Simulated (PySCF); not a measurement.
Gas-phase reaction: GaCl2NH2 + GaH3.NH3 + 2 H → 2 NH3 + 2 GaH2Cl

Method: PySCF energies (xtb for GFN2) plus ideal-gas RRHO corrections (1 bar). † marks an energy on the PBE0/def2-TZVP geometry and frequencies; other levels use their own. MP2 and CCSD(T) freeze the core. 6-31G* has spherical d functions here. Open shells (unrestricted): H (multiplicity 2); the rest are closed-shell singlets. GFN2 has no spin-polarisation term. B3LYP is the form with VWN-RPA correlation. Ga: all electrons, no relativistic terms. Adducts (GaH3.NH3) have no counterpoise correction, and HF, PBE, BLYP, B3LYP and PBE0 lack dispersion. GaCl2NH2, GaH3.NH3, GaH2Cl: computed as isolated molecules; such fragments, hydroxides, amides, oligomers or adducts are transient or little studied in the gas. MP2 isn't extrapolated to the basis-set limit; its ΔH°(298 K) is -245.5 kJ in def2-SVP and -285.6 kJ in def2-TZVPP. CCSD(T) isn't extrapolated to the basis-set limit; its ΔH°(298 K) is -278.2 kJ in def2-SVP and -314.7 kJ in def2-TZVPP. The harmonic model lacks anharmonicity and excited electronic states, which grow with temperature; levels with a mode under 35 cm⁻¹ are left out. Soft modes under 120 cm⁻¹ make the harmonic entropy rough for GaCl2NH2, GaH3.NH3. Warning, point group unlike the PBE0 one: GaCl2NH2 (B3LYP/6-31G*, GFN2-xTB).

ΔH° and ΔS° at 298 K: B3LYP/6-31G* -325 kJ, 58 J/K; CCSD(T)/def2-SVP† -278 kJ, 52 J/K; CCSD(T)/def2-TZVPP† -315 kJ, 52 J/K; GFN2-xTB -393 kJ, 52 J/K; MP2/def2-SVP† -245 kJ, 52 J/K.

With the heat capacities included, give log10 K (1 bar) at 500, 600, 800, 1200, 2000 K from B3LYP/6-31G*, CCSD(T)/def2-SVP†, CCSD(T)/def2-TZVPP†, GFN2-xTB, MP2/def2-SVP†.


```tsv
T (K)	B3LYP/6-31G*	CCSD(T)/def2-SVP†	CCSD(T)/def2-TZVPP†	GFN2-xTB	MP2/def2-SVP†
500	36.8	31.6	35.4	43.6	28.1
600	31.0	26.6	29.7	36.5	23.7
800	23.5	20.1	22.5	27.6	18.0
1200	15.9	13.5	15.1	18.4	12.1
2000	9.4	7.8	8.8	10.7	7.0
```
